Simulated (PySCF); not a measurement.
Gas-phase reaction: 4 HF + C4H6 (butadiene) → 2 CH3CHF2 + H2

Energies from PySCF, thermal terms from the rigid-rotor harmonic-oscillator model, ideal gas at 1 bar. † marks an energy on the PBE0/def2-TZVP geometry and frequencies; other levels use their own. MP2 freezes the core. 6-31G* has spherical d functions here. All species are closed-shell singlets. B3LYP is the form with VWN-RPA correlation. MP2 isn't extrapolated to the basis-set limit.

B3LYP/6-31G* gives ΔH°(298 K) = -275 kJ.

### Question
What do MP2/def2-SVP†, PBE/def2-SVP, PBE/def2-TZVP† give?

### Answer
MP2/def2-SVP†: -100 kJ; PBE/def2-SVP: -207 kJ; PBE/def2-TZVP†: -94 kJ. For scale, ΔH°(298 K) is -275 kJ at this level, -100 kJ at ωB97M-V/def2-TZVP†, and runs from -300 to -24 kJ over the 20 levels computed († marks an energy on the PBE0/def2-TZVP geometry).
